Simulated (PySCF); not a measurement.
Gas-phase reaction: SiF2 + 2 Si2H5 → 2 SiH2F + c-Si3H6

Energies from PySCF (xtb for GFN2), thermal terms from the rigid-rotor harmonic-oscillator model, ideal gas at 1 bar. † marks an energy on the PBE0/def2-TZVP geometry and frequencies; other levels use their own. MP2 and CCSD(T) freeze the core. 6-31G* has spherical d functions here. Open shells (unrestricted): Si2H5 (multiplicity 2), SiH2F (multiplicity 2); the rest are closed-shell singlets. GFN2 has no spin-polarisation term. Si2H5, SiH2F, c-Si3H6: computed as isolated molecules; such fragments, hydroxides, amides, oligomers or adducts are transient or little studied in the gas. MP2 isn't extrapolated to the basis-set limit; its ΔH°(298 K) is 73.6 kJ in def2-SVP and 60.7 kJ in def2-TZVPP. CCSD(T) isn't extrapolated to the basis-set limit; its ΔH°(298 K) is 89.7 kJ in def2-SVP and 77.7 kJ in def2-TZVPP. The harmonic model lacks anharmonicity and excited electronic states, which grow with temperature; levels with a mode under 35 cm⁻¹ are left out. Internal rotation in Si2H5 is treated as a harmonic vibration of one conformer, which makes the entropy rough.

| level | ΔE electronic, kJ | ΔH°(298 K), kJ | ΔS°(298 K), J/K | ΔG°(600 K), kJ |
|---|---|---|---|---|
| BLYP/def2-TZVP† | 86 | 86 | -34 | 107 |
| CCSD(T)/def2-TZVPP† | 77 | 78 | -34 | 98 |
| GFN2-xTB | 123 | 123 | -26 | 138 |
| HF/6-31G* | 100 | 102 | -39 | 125 |
| HF/def2-TZVP† | 80 | 81 | -34 | 101 |
| MP2/def2-TZVPP† | 60 | 61 | -34 | 81 |
| PBE/def2-SVP | 66 | 66 | -34 | 87 |
| PBE/def2-TZVP† | 59 | 60 | -34 | 80 |
| PBE0/def2-QZVP† | 55 | 56 | -34 | 76 |
| PBE0/def2-TZVP | 55 | 56 | -34 | 76 |
| ωB97X-V/def2-TZVP† | 64 | 64 | -34 | 85 |
ΔH° is lowest at PBE0/def2-TZVP and highest at GFN2-xTB. No reference value is set beside these.
